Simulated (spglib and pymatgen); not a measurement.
**CsBS₂: one structure**

CsBS$_{2}$: orthorhombic, a = 4.5592 Å, b = 6.1879 Å, c = 17.8445 Å, α = 90.00°, β = 90.00°, γ = 90.00°.

Q: Compute d for (3 1 -1) and (012) and their interplanar angle.

A: d(3 1 -1) = 1.471 Å, d(012) = 5.085 Å, angle between normals 81.5°; both lie in the zone [1 -2 1].

Q: Give the spacings of the planes (-1 2 -1) and (2 2 -1) and the angle between them.

A: d(-1 2 -1) = 2.534 Å, d(2 2 -1) = 1.826 Å, angle between normals 87.0°; both lie in the zone [0 -1 -2].

Q: Give the spacings of the planes (-1 0 3) and (230) and the angle between them.

A: d(-1 0 3) = 3.619 Å, d(230) = 1.529 Å, angle between normals 122.2°; both lie in the zone [-3 2 -1].

Structure: Materials Project mp-1228848, relaxed with DFT. Analysis: spglib and pymatgen, 0.01 Å.
